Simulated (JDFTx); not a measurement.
An input for a modified build of JDFTx (Ni(100), CANDLE, water, 1 M KF; bohr, hartree) and the course of its log:

```
lattice \
  4.6436280312 0.0000000000 0.0000000000 \
  0.0000000000 4.6436280312 0.0000000000 \
  0.0000000000 0.0000000000 43.4637008664
coords-type Lattice
ion Ni 0.0000000000 0.0000000000 -0.1510934780 0
ion Ni 0.5000000000 0.5000000000 -0.0755467390 0
ion Ni 0.0000000000 0.0000000000 0.0000000000 0
ion Ni 0.5000000000 0.5000000000 0.0755467390 0
ion Ni 0.0000000000 0.0000000000 0.1510934780 0
ion-species pseudo/ni_pbe_v1.4.upf
elec-cutoff 20 100
elec-ex-corr gga-PBE
coulomb-interaction Slab 001
coulomb-truncation-embed 0 0 0
kpoint-folding 10 10 1
elec-smearing Fermi 0.004
elec-n-bands 61
spintype z-spin
elec-initial-magnetization 3.5 no
initial-magnetic-moments Ni 0.7 0.7 0.7 0.7 0.7
electronic-scf nIterations 100 energyDiffThreshold 1e-08 mixFraction 0.15
fluid LinearPCM
pcm-variant CANDLE
fluid-solvent H2O
fluid-cation K+ 1
fluid-anion F- 1
fluid-minimize nIterations 400 knormThreshold 1e-11
wavefunction read vac.wfns
elec-initial-eigenvals vac.eigenvals
dump-name f0.$VAR
dump End State Ecomponents EigStats BandEigs Forces ElecDensity IonicPositions Fillings Kpoints Dtot FluidDebug BoundCharge FluidDensity
```

```
[one cycle in 5 is shown, and the last three; fluid-solver lines are left out]
	FillingsUpdate:  mu: -0.172589063  nElectrons: 90.000000  magneticMoment: [ Abs: 3.94084  Tot: +3.46941 ]
SCF: Cycle:  0   F: -856.131857160087179   dF: +6.656e-05   |Residual|: 2.923e-03   |deigs|: 1.019e-04
	FillingsUpdate:  mu: -0.171272355  nElectrons: 90.000000  magneticMoment: [ Abs: 3.93665  Tot: +3.46834 ]
SCF: Cycle:  5   F: -856.131943518813159   dF: -3.759e-06   |Residual|: 4.747e-04   |deigs|: 3.866e-04
	FillingsUpdate:  mu: -0.169875982  nElectrons: 90.000000  magneticMoment: [ Abs: 3.93868  Tot: +3.46788 ]
SCF: Cycle: 10   F: -856.131945783681658   dF: -6.543e-07   |Residual|: 2.659e-04   |deigs|: 3.360e-04
	FillingsUpdate:  mu: -0.169480831  nElectrons: 90.000000  magneticMoment: [ Abs: 3.93814  Tot: +3.46816 ]
SCF: Cycle: 15   F: -856.131945990849658   dF: -2.214e-08   |Residual|: 1.280e-04   |deigs|: 2.714e-05
	FillingsUpdate:  mu: -0.169442017  nElectrons: 90.000000  magneticMoment: [ Abs: 3.93848  Tot: +3.46849 ]
SCF: Cycle: 20   F: -856.131945986687583   dF: +3.727e-08   |Residual|: 9.366e-05   |deigs|: 1.302e-04
	FillingsUpdate:  mu: -0.169433897  nElectrons: 90.000000  magneticMoment: [ Abs: 3.93843  Tot: +3.46855 ]
SCF: Cycle: 25   F: -856.131946033351596   dF: -1.127e-07   |Residual|: 1.121e-04   |deigs|: 1.806e-04
	FillingsUpdate:  mu: -0.169398734  nElectrons: 90.000000  magneticMoment: [ Abs: 3.93846  Tot: +3.46847 ]
SCF: Cycle: 30   F: -856.131946055811341   dF: +2.046e-08   |Residual|: 7.709e-05   |deigs|: 1.134e-04
	FillingsUpdate:  mu: -0.169409754  nElectrons: 90.000000  magneticMoment: [ Abs: 3.93845  Tot: +3.46848 ]
SCF: Cycle: 35   F: -856.131945957464609   dF: +1.277e-07   |Residual|: 1.655e-04   |deigs|: 3.258e-05
	FillingsUpdate:  mu: -0.169446447  nElectrons: 90.000000  magneticMoment: [ Abs: 3.93847  Tot: +3.46848 ]
SCF: Cycle: 40   F: -856.131945906084638   dF: +1.773e-07   |Residual|: 2.114e-04   |deigs|: 2.870e-05
	FillingsUpdate:  mu: -0.169431280  nElectrons: 90.000000  magneticMoment: [ Abs: 3.93847  Tot: +3.46849 ]
SCF: Cycle: 45   F: -856.131946055681397   dF: +3.040e-08   |Residual|: 9.344e-05   |deigs|: 1.147e-05
	FillingsUpdate:  mu: -0.169426012  nElectrons: 90.000000  magneticMoment: [ Abs: 3.93847  Tot: +3.46849 ]
SCF: Cycle: 50   F: -856.131946086259404   dF: -2.811e-08   |Residual|: 4.025e-05   |deigs|: 1.916e-05
	FillingsUpdate:  mu: -0.169423832  nElectrons: 90.000000  magneticMoment: [ Abs: 3.93847  Tot: +3.46849 ]
SCF: Cycle: 55   F: -856.131946087034976   dF: -1.274e-07   |Residual|: 3.733e-05   |deigs|: 4.464e-05
	FillingsUpdate:  mu: -0.169417097  nElectrons: 90.000000  magneticMoment: [ Abs: 3.93847  Tot: +3.46849 ]
SCF: Cycle: 60   F: -856.131945980530759   dF: +1.045e-07   |Residual|: 1.813e-04   |deigs|: 1.473e-05
	FillingsUpdate:  mu: -0.169426989  nElectrons: 90.000000  magneticMoment: [ Abs: 3.93846  Tot: +3.46849 ]
SCF: Cycle: 65   F: -856.131946085811137   dF: -1.089e-07   |Residual|: 4.529e-05   |deigs|: 2.348e-05
	FillingsUpdate:  mu: -0.169423909  nElectrons: 90.000000  magneticMoment: [ Abs: 3.93846  Tot: +3.46849 ]
SCF: Cycle: 70   F: -856.131946064399585   dF: +2.260e-08   |Residual|: 8.097e-05   |deigs|: 3.506e-05
	FillingsUpdate:  mu: -0.169426650  nElectrons: 90.000000  magneticMoment: [ Abs: 3.93846  Tot: +3.46849 ]
SCF: Cycle: 75   F: -856.131946087926508   dF: -1.282e-07   |Residual|: 2.056e-05   |deigs|: 3.400e-05
	FillingsUpdate:  mu: -0.169430880  nElectrons: 90.000000  magneticMoment: [ Abs: 3.93846  Tot: +3.46849 ]
SCF: Cycle: 80   F: -856.131946032240194   dF: +5.501e-08   |Residual|: 1.197e-04   |deigs|: 1.072e-05
	FillingsUpdate:  mu: -0.169420942  nElectrons: 90.000000  magneticMoment: [ Abs: 3.93846  Tot: +3.46849 ]
SCF: Cycle: 85   F: -856.131946087527126   dF: -5.536e-08   |Residual|: 2.962e-05   |deigs|: 2.064e-05
	FillingsUpdate:  mu: -0.169418365  nElectrons: 90.000000  magneticMoment: [ Abs: 3.93846  Tot: +3.46849 ]
SCF: Cycle: 90   F: -856.131946085007371   dF: -7.828e-08   |Residual|: 3.940e-05   |deigs|: 1.548e-05
	FillingsUpdate:  mu: -0.169429163  nElectrons: 90.000000  magneticMoment: [ Abs: 3.93846  Tot: +3.46849 ]
SCF: Cycle: 95   F: -856.131946084556830   dF: -3.445e-08   |Residual|: 4.360e-05   |deigs|: 2.746e-05
	FillingsUpdate:  mu: -0.169428299  nElectrons: 90.000000  magneticMoment: [ Abs: 3.93846  Tot: +3.46849 ]
SCF: Cycle: 97   F: -856.131946084814899   dF: -1.303e-07   |Residual|: 4.457e-05   |deigs|: 1.394e-05
	FillingsUpdate:  mu: -0.169420302  nElectrons: 90.000000  magneticMoment: [ Abs: 3.93846  Tot: +3.46849 ]
SCF: Cycle: 98   F: -856.131946017839596   dF: +6.698e-08   |Residual|: 1.463e-04   |deigs|: 1.011e-05
	FillingsUpdate:  mu: -0.169426681  nElectrons: 90.000000  magneticMoment: [ Abs: 3.93846  Tot: +3.46849 ]
SCF: Cycle: 99   F: -856.131946084846390   dF: -6.701e-08   |Residual|: 4.677e-05   |deigs|: 7.646e-06
SCF: None of the convergence criteria satisfied after 100 iterations.
IonicMinimize: Iter:   0  F: -856.131946084846390  |grad|_K:  0.000e+00
IonicMinimize: Converged (|grad|_K<1.000000e-04).
```

This run gave no converged result. The loop ran out of cycles short of its threshold. It has stalled and not diverged: the last ten energies span 1e-07 Ha, so the total is near its end, but levels, forces and charges aren't shown converged.
